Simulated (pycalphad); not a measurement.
CALPHAD calculation (pycalphad, COST 507 light-alloy database (1999)), 1 atm. No gas phase is included, though pure Al would boil below 3050 K. The data set is of 1999 and partly superseded. Diffusion is slow at the low end, where real alloys seldom reach equilibrium.

**Question.** How does the equilibrium phase assembly of Ta-1.09Al (wt.%) change on cooling from 3050 K to 500 K?

**Answer.** 
| T (K) | phases above | phases below |
|---|---|---|
| 2503.4 | BCC_A2 + LIQUID | BCC_A2 |
| 1835.8 | BCC_A2 | BCC_A2 + SIGMA |
Changes were sought between steps of 75 K, so a narrower field can be missed. At the top of the range, 3050 K, the alloy is not yet fully liquid: it holds BCC_A2 + LIQUID.

Database names, with the compositions (at.%) that they take in these runs: SIGMA: Ta 73 Al 27. BCC_A2 is bcc.
